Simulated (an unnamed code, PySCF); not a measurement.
Gas-phase reaction in SMILES: C[Si](N)(N)N + H+ → C[Si](N)(N)[NH3+]
Each molecule is optimised on its own at B3LYP-D3(BJ)/def2-TZVP (unnamed code), one conformer each, not searched for the lowest.

Wanted: proton affinity (electronic energy difference), positive where the reaction releases energy, in kcal/mol. Cores are frozen in the correlated levels unless marked. Spin-orbit coupling is left out. No relativistic terms. Basis-set limits of correlation are two-point, X^-3; Hartree-Fock from the larger set. The bracket is a focal-point correction in the basis named.

RI-MP2/CBS(cc-pV(T+d)Z,cc-pV(Q+d)Z)+[CCSD(T)-MP2]/cc-pV(T+d)Z (unnamed code) gives 231.5 kcal/mol.

Task: Another calculation gave 231.1 kcal/mol. Which level was it?
A) SVWN5/def2-TZVPD (unnamed code)
B) TPSSh/def2-TZVPD (PySCF)
C) B2PLYP/def2-TZVPD (unnamed code)

Result: C, B2PLYP/def2-TZVPD (unnamed code). The others give 234.7 (TPSSh), 225.7 (SVWN5) kcal/mol.
